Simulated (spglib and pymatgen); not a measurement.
CeGeIr: a form to analyse

```cif
data_Ce4Ge4Ir4
_chemical_formula_sum 'Ce4 Ge4 Ir4'
_space_group_name_H-M_alt 'Pnma'
_space_group_IT_number 62
_space_group_name_Hall '-P 2ac 2n'
_cell_length_a 7.09650
_cell_length_b 4.40331
_cell_length_c 7.55141
_cell_angle_alpha 90.000
_cell_angle_beta 90.000
_cell_angle_gamma 90.000
loop_
_atom_site_label
_atom_site_type_symbol
_atom_site_symmetry_multiplicity
_atom_site_Wyckoff_symbol
_atom_site_fract_x
_atom_site_fract_y
_atom_site_fract_z
_atom_site_occupancy
Ce1 Ce 4 c 0.48398 0.25000 0.19954 1
Ge1 Ge 4 c 0.17612 0.75000 0.08318 1
Ir1 Ir 4 c 0.21281 0.25000 0.91049 1
```

**Question.** Which lines does a powder of this crystal give with Cu Kα radiation (λ = 1.54184 Å)?

**Answer.** Simulated powder pattern, Cu Kα, λ = 1.54184 Å (kinematic, ideal powder, no thermal factors, no anomalous dispersion; the 30 strongest lines at most, above 1 %, up to 2θ = 90°):

| 2θ (°) | d (Å) | I/Imax (%) | hkl |
|---|---|---|---|
| 25.10 | 3.548 | 6.5 | (200) |
| 26.59 | 3.353 | 36 | (111) |
| 26.74 | 3.333 | 17 | (102) |
| 33.72 | 2.658 | 41 | (112) |
| 34.57 | 2.595 | 100 | (211) |
| 34.69 | 2.586 | 36 | (202) |
| 37.93 | 2.372 | 7.4 | (103) |
| 39.94 | 2.257 | 26 | (301) |
| 40.99 | 2.202 | 44 | (020) |
| 41.31 | 2.185 | 63 | (013) |
| 45.14 | 2.009 | 8.4 | (311) |
| 45.24 | 2.005 | 8.7 | (302) |
| 48.95 | 1.861 | 13 | (213) |
| 49.62 | 1.837 | 6.8 | (122) |
| 49.99 | 1.824 | 9.2 | (312)+(104) |
| 51.51 | 1.774 | 6.7 | (400) |
| 54.76 | 1.676 | 19 | (222) |
| 55.10 | 1.667 | 6.6 | (204) |
| 58.57 | 1.576 | 17 | (321) |
| 62.68 | 1.482 | 6.7 | (322) |
| 62.92 | 1.477 | 6.5 | (105) |
| 66.87 | 1.399 | 21 | (314) |
| 67.84 | 1.381 | 5.9 | (420) |
| 68.07 | 1.377 | 6.7 | (413) |
| 70.55 | 1.335 | 13 | (231) |
| 70.92 | 1.329 | 6.3 | (224) |
| 74.62 | 1.272 | 15 | (512) |
| 74.89 | 1.268 | 11 | (033) |
| 77.87 | 1.227 | 7.1 | (125) |
| 88.90 | 1.101 | 5.1 | (040) |

Structure: Materials Project mp-20022, relaxed with DFT. Worked out with spglib and pymatgen to 0.01 Å.
